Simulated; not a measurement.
Space group P-6m2 (No. 187); a = 3.9794 Å, b = 3.9794 Å, c = 3.5646 Å, α = 90.00°, β = 90.00°, γ = 120.00°

| atom | site | symmetry | x | y | z |
|---|---|---|---|---|---|
| Cd | 1a | -6m2 | 0.0000 | 0.0000 | 0.0000 |
| Se | 1f | -6m2 | 0.6667 | 0.3333 | 0.5000 |

Describe the stacking of atomic layers parallel to (110) and the surface mesh of an ideal cut.

Surface mesh 3.565 Å × 6.892 Å, angle 90.0°, area 24.57 Å². The stacking repeats (up to a lateral shift) every 1.990 Å. Layers (atoms within 0.1 Å grouped), per mesh:

```csv
layer,height (Å),atoms,gap to next (Å)
1,0.00,Cd Se,1.99
```

Relaxed structure: PBE, not spin-polarised, no dispersion term. These elements were put into this structure type; it need not be a real phase. By spglib and pymatgen, symprec 0.01 Å.
